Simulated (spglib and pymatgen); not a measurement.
## HoMg2 structure problem

A powder of HoMg₂ is hexagonal.

Simulated powder pattern, Cu Kα, λ = 1.54184 Å (kinematic, ideal powder, no thermal factors, no anomalous dispersion; the 18 strongest lines at most, above 1 %, up to 2θ = 90°):

| 2θ (°) | I/Imax (%) |
|---|---|
| 17.06 | 44 |
| 18.14 | 24 |
| 19.34 | 31 |
| 25.00 | 22 |
| 29.76 | 80 |
| 32.42 | 100 |
| 34.50 | 16 |
| 35.08 | 76 |
| 35.74 | 29 |
| 44.58 | 20 |
| 49.81 | 20 |
| 52.83 | 17 |
| 54.53 | 45 |
| 56.32 | 20 |
| 59.11 | 23 |
| 61.82 | 17 |
| 67.58 | 17 |
| 71.55 | 20 |

### Question
What lattice and cell parameters give these lines?

### Answer
Centring P, a = 6.0032 Å, b = 6.0032 Å, c = 9.7790 Å, α = 90.00°, β = 90.00°, γ = 120.00°. Lines: 17.06° (1 0 -1 0), 18.14° (0002), 19.34° (1 0 -1 1), 25.00° (1 0 -1 2), 29.76° (1 1 -2 0), 32.42° (1 0 -1 3), 34.50° (2 0 -2 0), 35.08° (1 1 -2 2), 35.74° (2 0 -2 1), 44.58° (2 0 -2 3), 49.81° (1 0 -1 5), 52.83° (3 0 -3 0), 54.53° (2 1 -3 3), 56.32° (3 0 -3 2), 59.11° (2 0 -2 5), 61.82° (2 2 -4 0), 67.58° (2 1 -3 5), 71.55° (3 1 -4 3). The structure behind the pattern has space group P6₃/mmc (No. 194); the lines alone need not fix it.

The structure is the DFT-relaxed one (GGA, GGA+U or r2SCAN) of Materials Project entry mp-13499. Worked out with spglib and pymatgen to 0.01 Å.
